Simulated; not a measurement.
This concerns the energy of one form of Os over another. The value is E(A) − E(B), in meV per atom.

A: Os (fcc, Fm-3m), 1 atom in the cell; this is a structure built by hand that this text hasn't matched to a measured one; spin state with PBE: run without spin, k-point mesh 26×26×26 on the run's own vectors.
```
CELL_PARAMETERS angstrom
      0.00000     1.92828     1.92828
      1.92828     0.00000     1.92828
      1.92828     1.92828     0.00000
ATOMIC_POSITIONS crystal
  Os 0.00000 0.00000 0.00000
```

B: Os (bcc, Im-3m), 1 atom in the cell; this is a structure built by hand that this text hasn't matched to a measured one; spin state with PBE: run without spin, k-point mesh 28×28×28 on the run's own vectors.
```
Os
1.0
   -1.54628     1.54628     1.54628
    1.54628    -1.54628     1.54628
    1.54628     1.54628    -1.54628
Os
1
Cartesian
  0.00000   0.00000   0.00000
```

All numbers come from an electronic-structure code, plane waves with PAW, the program's default PAW set, cutoff 420 eV. The structures are at rest with PBE. Neutral cells; Fermi-Dirac smearing of at most 0.10 eV in the solids, energies taken to zero width. A dispersion term (D3(BJ), or D4 for r2SCAN) was computed beside these levels and is taken off wherever the name lacks it. No zero-point or thermal terms. Spin-orbit coupling is left out. No phonons were computed, so the higher form may be unstable once its symmetry is let go.

**Question.** What value does PBE give?

**Answer.** -753 meV/atom for A less B, so Os (fcc, Fm-3m) (A) lies lower.
